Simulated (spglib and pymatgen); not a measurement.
Space group P6₃/mmc (No. 194); a = b = 5.235 Å, c = 4.165 Å, α = β = 90.00°, γ = 120.00°

```tsv
atom	site	symmetry	x	y	z
Cu	6h	mm2	0.1646	0.3292	0.2500
Ge	2d	-6m2	0.6667	0.3333	0.2500
```

**Question.** Describe the stacking of atomic layers parallel to (101) and the surface mesh of an ideal cut.

**Answer.** Surface mesh 5.235 Å × 6.690 Å, angle 113.0°, area 32.23 Å². The stacking repeats (up to a lateral shift) every 3.067 Å. Layers (atoms within 0.1 Å grouped), per mesh:

| layer | height (Å) | atoms | gap to next (Å) |
|---|---|---|---|
| 1 | 0.00 | Cu2 | 0.52 |
| 2 | 0.52 | Cu2 | 1.02 |
| 3 | 1.55 | Ge Cu | 0.50 |
| 4 | 2.04 | Cu Ge | 1.02 |

Structure: Materials Project mp-1184021, relaxed with DFT. (spglib and pymatgen; tolerance 0.01 Å.)
